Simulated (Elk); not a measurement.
**Several settings converged on Zr (P-3m1, 2 atoms in the cell)**

```
CELL_PARAMETERS angstrom
      1.62308    -2.81125     0.00000
      1.62308     2.81125     0.00000
      0.00000     0.00000     5.17575
ATOMIC_POSITIONS crystal
  Zr 0.33333 0.66667 0.25966
  Zr 0.66667 0.33333 0.75000
```

Base method: PBE, all-electron FP-LAPW, Elk's shipped species files, APW+lo basis with extra local orbitals (Elk 10.2.4).

Base settings: xctype = 20; rgkmax = 8; stype = 3; swidth = 0.00367493 Ha; ngridk = 5 5 3; tforce = true; gmaxvr = 18 1/bohr; lmaxapw = 10; lmaxo = 8; nxlo = 2.

Core times come from one kind of shared machine, to one figure; runs under 30 s give none.

**The k-point mesh at a smearing width of 0.02 eV**

In this ladder: swidth = 0.000734986 Ha.

| ngridk | free energy less the last step's (meV/atom) | core time / last (rough) |
|---|---|---|
| 4 4 3 | 37.17 | – |
| 6 6 4 | 4.86 | – |
| 9 9 5 | -2.34 | 0.09 |
| 13 13 7 | 0.85 | 0.2 |
| 19 19 10 | 0.34 | 0.6 |
| 23 23 13 | 0.00 | 1 |

Coarsest ngridk that holds the free energy within 2 meV/atom of the last step, with all finer ones: 13 13 7, at about 0.2 of the last step's time; the step before is off by 2.3 meV/atom.

**The width of Fermi-Dirac smearing**

In this ladder: ngridk = 8 8 5.

Narrow widths need finer meshes than wide ones, so the last steps can hold mesh noise.

| swidth | free energy less the last step's (meV/atom) | energy extrapolated to zero width less the last step's (meV/atom) |
|---|---|---|
| 0.0367493 Ha | -2096.62 | -151.11 |
| 0.0183747 Ha | -522.42 | 21.21 |
| 0.0110248 Ha | -163.86 | 16.76 |
| 0.00367493 Ha | 0.00 | 0.00 |

Widest swidth that holds the free energy within 5 meV/atom: not settled: the last two steps still differ by 160 meV/atom, over half the tolerance, so the ladder does not show it.

Widest swidth that holds the energy extrapolated to zero width within 2 meV/atom: not settled: the last two steps still differ by 17 meV/atom, over half the tolerance, so the ladder does not show it.

The extrapolation to zero width removes most of the smearing's effect on the energy.

On the base run: the starting cell has typed, rounded lattice constants, without a prior relaxation at this level. Its lattice was rescaled by up to half a per cent. One atom was moved a little off its site on purpose. Values depend on the basis (sphere radii, cutoffs, local orbitals), which need not be converged. Without a gap this mesh is coarse (it stands for a supercell whose shortest vector is 16 Å).
